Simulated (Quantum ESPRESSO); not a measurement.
# Band energies of MoSeS monolayer

```xyz
3
Lattice="3.2037 0.0000 0.0000 -1.6019 2.7745 0.0000 0.0000 0.0000 16.2000" Properties=species:S:1:pos:R:3 pbc="T T T"
S      0.0000     0.0000     1.6111
Se     0.0000     0.0000    -1.6111
Mo     1.6019     0.9248     0.0868
```

PBE (stringent potentials; pw.x of Quantum ESPRESSO, ONCV potentials, no spin-orbit coupling); path ΓMKΓ; energies in eV from the valence-band maximum.

| k (1/Å) | point | band 18 | band 19 | band 20 | band 21 | band 22 | band 23 | band 24 | band 25 |
|---|---|---|---|---|---|---|---|---|---|
| 0.00 | Γ | -2.47 | -2.00 | -1.16 | -1.16 | -0.08 | 2.94 | 2.94 | 3.30 |
| 0.11 |  | -2.44 | -2.07 | -1.22 | -1.13 | -0.08 | 2.87 | 2.99 | 3.12 |
| 0.23 |  | -2.35 | -2.28 | -1.35 | -1.08 | -0.12 | 2.67 | 2.78 | 3.01 |
| 0.34 |  | -2.61 | -2.26 | -1.51 | -1.11 | -0.23 | 2.30 | 2.67 | 2.85 |
| 0.45 |  | -3.00 | -2.25 | -1.54 | -1.25 | -0.43 | 2.05 | 2.64 | 2.74 |
| 0.68 |  | -3.79 | -2.58 | -1.63 | -1.19 | -0.89 | 2.04 | 2.30 | 3.21 |
| 0.79 |  | -3.87 | -2.76 | -1.77 | -0.98 | -0.94 | 2.19 | 2.22 | 3.47 |
| 0.91 |  | -3.91 | -2.89 | -1.87 | -0.85 | -0.81 | 2.20 | 2.38 | 3.67 |
| 1.02 |  | -3.95 | -2.98 | -1.92 | -0.71 | -0.71 | 2.22 | 2.56 | 3.77 |
| 1.13 | M | -3.97 | -3.00 | -1.94 | -0.68 | -0.64 | 2.23 | 2.63 | 3.80 |
| 1.35 |  | -3.93 | -3.09 | -1.92 | -1.64 | -0.30 | 2.20 | 2.77 | 3.76 |
| 1.46 |  | -3.88 | -3.11 | -2.31 | -1.93 | -0.24 | 2.10 | 2.94 | 3.40 |
| 1.57 |  | -3.84 | -3.09 | -2.94 | -2.00 | -0.16 | 1.94 | 3.01 | 3.25 |
| 1.68 |  | -3.93 | -3.39 | -3.01 | -2.10 | -0.06 | 1.77 | 2.90 | 3.39 |
| 1.79 | K | -4.11 | -3.49 | -2.96 | -2.16 | 0.00 | 1.70 | 2.86 | 3.47 |
| 1.97 |  | -3.68 | -3.36 | -3.10 | -1.95 | -0.19 | 1.91 | 2.90 | 3.22 |
| 2.07 |  | -3.59 | -3.22 | -3.06 | -1.76 | -0.36 | 2.03 | 2.82 | 3.07 |
| 2.16 |  | -3.61 | -3.27 | -2.71 | -1.56 | -0.50 | 2.03 | 2.65 | 3.01 |
| 2.25 |  | -3.69 | -3.27 | -2.35 | -1.38 | -0.59 | 1.90 | 2.55 | 2.94 |
| 2.35 |  | -3.78 | -3.23 | -2.03 | -1.25 | -0.62 | 1.78 | 2.47 | 2.83 |
| 2.53 |  | -3.20 | -2.85 | -1.70 | -1.08 | -0.52 | 1.83 | 2.44 | 2.63 |
| 2.63 |  | -2.93 | -2.51 | -1.73 | -1.00 | -0.39 | 1.98 | 2.54 | 2.59 |
| 2.72 |  | -2.67 | -2.29 | -1.70 | -0.98 | -0.26 | 2.21 | 2.58 | 2.75 |
| 2.81 |  | -2.43 | -2.29 | -1.51 | -1.01 | -0.15 | 2.51 | 2.66 | 2.94 |
| 2.91 |  | -2.39 | -2.19 | -1.32 | -1.07 | -0.10 | 2.76 | 2.88 | 3.04 |
| 3.09 | Γ | -2.47 | -2.00 | -1.16 | -1.16 | -0.08 | 2.94 | 2.94 | 3.30 |

The PBE gap is direct, 1.70 eV at K.

Spin-orbit splittings are left out.

Geometry relaxed with PBEsol.
